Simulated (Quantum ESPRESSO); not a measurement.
# Quadrupole interaction in K₂TlGaF₆ (changed cell)

```
GaK2TlF6
1.0
    0.00000     4.50667     4.64324
    4.50667     0.00000     4.64324
    4.50667     4.50667     0.00000
K Tl Ga F
2 1 1 6
Direct
  0.75000   0.75000   0.75000
  0.25000   0.25000   0.25000
  0.50000   0.50000   0.50000
  0.00000   0.00000   0.00000
  0.78719   0.21281   0.21281
  0.21281   0.78719   0.78719
  0.21281   0.78719   0.21281
  0.78719   0.21281   0.78719
  0.20958   0.20958   0.79042
  0.79042   0.79042   0.20958
```
The cell was made here from a computed Materials Project entry: strained by +2 % along the cube axis and by -1 % across it, atoms relaxed (PBE without dispersion, pw.x of a modified build of Quantum ESPRESSO, symmetry kept). The parent is K2TlGaF6 in Fm-3m; whether this form has been observed was not checked. Stability against distortions was not tested.

Computed: field gradients by a PBE PAW density (pw.x of Quantum ESPRESSO, JTH datasets) with the all-electron reconstruction of Petrilli and co-workers, 22.5 Ha, k-mesh 4×4×4 through Γ.

```tsv
site	site symmetry	Vzz (10²¹ V/m²)	η_Q	∣C_Q∣ (MHz)
K (atoms 1, 2)	-4m2	under 0.2	–	under 0.27 (³⁹K)
Tl (atom 3)	4/mmm	3.83	0.00	–
Ga (atom 4)	4/mmm	1.20	0.00	4.95 (⁶⁹Ga)
F1 (atoms 5, 6, 7, 8)	m2m	9.21	0.03	–
F2 (atoms 9, 10)	4mm	8.89	0.00	–
```

Quadrupole moments taken as inputs (sizes, barn, from the tables of PySCF and pymatgen): ³⁹K 0.0585, ⁶⁹Ga 0.171.

Principal values are ordered |Vxx| ≤ |Vyy| ≤ |Vzz|, η = (Vxx − Vyy)/Vzz, and C_Q = eQVzz/h is given by its size. Cores are frozen. Against all-electron runs on small test molecules, this scheme's |Vzz| missed by −8 % on Ga, −6 to +4 % (−29 % in KF) on F. Tl had no test against all-electron runs. Spin–orbit coupling is left out, a limit on Tl.
